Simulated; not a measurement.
Subject: the energy of the reaction as written. Reaction: 2 I (Cmce) + 2 Si (diamond) + 2 Ce (fcc) → cell A. A negative value means that the right-hand side lies lower.

Cell A: a slab of CeSiI (P-3m1) cut along (0001), 6 atoms, hexagonal cell of 4.09 Å (14.5 Å²), symmetry P-3m1 within 0.02 Å, 8.2 Å thick under 16 Å of vacuum, in-plane vectors held at the crystal's; planes from bottom to top: I | Ce | Si2 | Ce | I; all atoms within 0.5 Å of the crystal's sites, in a cell too small to show a reconstruction; the host is a cell whose start was taken from, or built on, an entry of a structure database, and that this text hasn't matched to a measured one; partly filled levels (a metallic host or states in the gap) with PBE; spin state with PBE: parallel moments, net moment 1.2 μB a cell, k-point mesh 8×8×1.
```
CELL_PARAMETERS angstrom
      4.09455     0.00000     0.00000
     -2.04728     3.54599     0.00000
      0.00000     0.00000    23.86405
ATOMIC_POSITIONS crystal
  I  0.66667 0.33333 0.32843
  Ce 0.00000 0.00000 0.41918
  Si 0.33333 0.66667 0.49804
  Si 0.66667 0.33333 0.50196
  Ce 0.00000 0.00000 0.58082
  I  0.33333 0.66667 0.67157
```

Reference: I (Cmce), 4 atoms in the cell, k-point mesh 10×10×4 on the run's own vectors. Conventional cell: a = 7.3477 Å, b = 4.4864 Å, c = 9.6503 Å, α = 90.00°, β = 90.00°, γ = 90.00°.

Reference: Si (diamond, Fd-3m), 2 atoms in the cell, k-point mesh 10×10×10 on the run's own vectors. Conventional cell: a = 5.4214 Å, b = 5.4214 Å, c = 5.4214 Å, α = 90.00°, β = 90.00°, γ = 90.00°.

Reference: Ce (fcc, Fm-3m), 1 atom in the cell; spin state with PBE: no moments, k-point mesh 22×22×22 on the run's own vectors. Conventional cell: a = b = c = 4.6057 Å, α = β = γ = 90.00°.

Computed with an electronic-structure code (plane waves, PAW), the program's default PAW set, cutoff 420 eV. The structures are at rest with PBE+D3(BJ), within the held lattices; other levels are single points on them. Neutral cells; Fermi-Dirac smearing of at most 0.10 eV in the solids, energies taken to zero width. The lattices are those relaxed with PBE+D3(BJ), so at other levels the solids can be strained, which adds to the spread. A dispersion term (D3(BJ), or D4 for r2SCAN) was computed beside these levels and is taken off wherever the name lacks it. Space groups of crystals are read within 0.01 Å. Nuclei at rest; no vibrational terms. No structure search was made; lower ones may exist. Spin-orbit coupling is left out. Runs with 4f elements can settle in higher electronic states, so these values are less sure. Spin states are those reached from the starting moments, not proven ground states. No correction for cell size.

Q: Estimate the value that PBE+D3(BJ) returns for this input.

A: -5.94 eV, for 2 I (Cmce) + 2 Si (diamond) + 2 Ce (fcc) → cell A.

Q: What do the other levels give, and how wide is the spread?

A: 
```csv
Method,value (eV),less PBE+D3(BJ)
PBE,-6.33,-0.39
```

The levels shown span 0.39 eV, from PBE (-6.33) to PBE+D3(BJ) (-5.94).

The program is a first-principles code.
